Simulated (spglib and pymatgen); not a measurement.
Eu2BBrN2 in R-3m

```cif
data_B3Br3Eu6N6
_chemical_formula_sum 'Eu6 B3 Br3 N6'
_space_group_name_H-M_alt 'R-3m :H'
_space_group_IT_number 166
_space_group_name_Hall '-R 3 2"'
_cell_length_a 4.05954
_cell_length_b 4.05954
_cell_length_c 26.74615
_cell_angle_alpha 90.000
_cell_angle_beta 90.000
_cell_angle_gamma 120.000
loop_
_atom_site_label
_atom_site_type_symbol
_atom_site_symmetry_multiplicity
_atom_site_Wyckoff_symbol
_atom_site_fract_x
_atom_site_fract_y
_atom_site_fract_z
_atom_site_occupancy
Eu1 Eu 6 c 0.00000 0.00000 0.24817 1
B1 B 3 b 0.00000 0.00000 0.50000 1
Br1 Br 3 a 0.00000 0.00000 0.00000 1
N1 N 6 c 0.00000 0.00000 0.44936 1
```

Question: Decompose the zone-centre vibrations into irreducible representations and say which are IR or Raman active.

Answer: Point group -3m, 6 atoms in the primitive cell, 18 modes. Γ = 2A1g + 2Eg + 4A2u + 4Eu. Acoustic: A2u + Eu. IR active: 3A2u + 3Eu. Raman active: 2A1g + 2Eg. Silent: none. (Labels as in phonopy's character tables, standard setting.)

Structure: Materials Project mp-1077381, relaxed with DFT. Analysis: spglib and pymatgen, 0.01 Å.
